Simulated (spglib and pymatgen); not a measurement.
A powder of La₃BeSbS₇ is hexagonal.

Simulated powder pattern, Cu Kα1, λ = 1.54056 Å (kinematic, ideal powder, no thermal factors, no anomalous dispersion; the 18 strongest lines at most, above 1 %, up to 2θ = 90°):

| 2θ (°) | I/Imax (%) |
|---|---|
| 9.91 | 40 |
| 17.31 | 57 |
| 22.35 | 46 |
| 24.50 | 53 |
| 26.43 | 100 |
| 30.10 | 33 |
| 33.35 | 50 |
| 33.51 | 51 |
| 34.83 | 18 |
| 35.03 | 52 |
| 36.30 | 26 |
| 39.14 | 43 |
| 39.28 | 51 |
| 46.65 | 31 |
| 46.68 | 26 |
| 46.80 | 26 |
| 48.99 | 24 |
| 65.80 | 19 |

Task: Index the lines and give the lattice centring and cell parameters.

Result: Centring P, a = b = 10.2950 Å, c = 6.2531 Å, α = β = 90.00°, γ = 120.00°. Lines: 9.91° (1 0 -1 0), 17.31° (1 0 -1 1), 22.35° (1 1 -2 1), 24.50° (2 0 -2 1), 26.43° (1 2 -3 0)+(2 1 -3 0), 30.10° (2 1 -3 1)+(1 2 -3 1), 33.35° (3 0 -3 1), 33.51° (1 1 -2 2), 34.83° (2 2 -4 0), 35.03° (2 0 -2 2), 36.30° (1 3 -4 0)+(3 1 -4 0), 39.14° (3 1 -4 1)+(1 3 -4 1), 39.28° (1 2 -3 2)+(2 1 -3 2), 46.65° (4 1 -5 0)+(1 4 -5 0), 46.68° (3 2 -5 1)+(2 3 -5 1), 46.80° (3 1 -4 2)+(1 3 -4 2), 48.99° (1 4 -5 1)+(4 1 -5 1), 65.80° (1 2 -3 4)+(2 1 -3 4). The structure behind the pattern has space group P6₃ (No. 173); the lines alone need not fix it.

Structure: Materials Project mp-1191568, relaxed with DFT. Analysis: spglib and pymatgen, 0.01 Å.
